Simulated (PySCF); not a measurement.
Cl₂GeH, SMILES [GeH]([Cl])[Cl] (connectivity only; charge and spin as stated), charge +1, multiplicity 1. Atoms are numbered in the order given.

```xyz
4

Cl     0.0000    -1.7430     0.5432
Ge     0.0000     0.0000    -0.5138
Cl     0.0000     1.7430     0.5432
H      0.0000     0.0000    -2.0284
```
Charge +1, spin multiplicity 1.

The structure is a stationary point at ωB97X-D3(BJ)/def2-TZVP. The multiplicity is an assumed one; other spin states were not compared. The isomer is the one that the SMILES or the coordinates give; other isomers of the formula were not compared.

Vertical ionisation energy (IE) and electron affinity (EA) in eV. Rows of orbital energies are one-electron estimates. Where ΔSCF, EOM or ADC give a negative EA the extra electron is unbound and the value depends on the basis.

| level | IE | EA |
|---|---|---|
| −ε(HOMO), −ε(LUMO), ωB97X/def2-TZVPD (PySCF) | 18.02 | 7.00 |
| ADC(2)/aug-cc-pVDZ (PySCF) | 17.54 | 7.00 |

### Question
Beyond the first one, list the lowest photoelectron lines from ADC(2)/aug-cc-pVDZ (PySCF 2.14.0) with their pole strengths (two spins summed). (An estimate is asked for; the answer gives what the named calculation found.)

### Answer
17.84 eV (1.79), 17.87 eV (1.79), 18.78 eV (1.80), 20.23 eV (1.80), 20.63 eV (1.81).
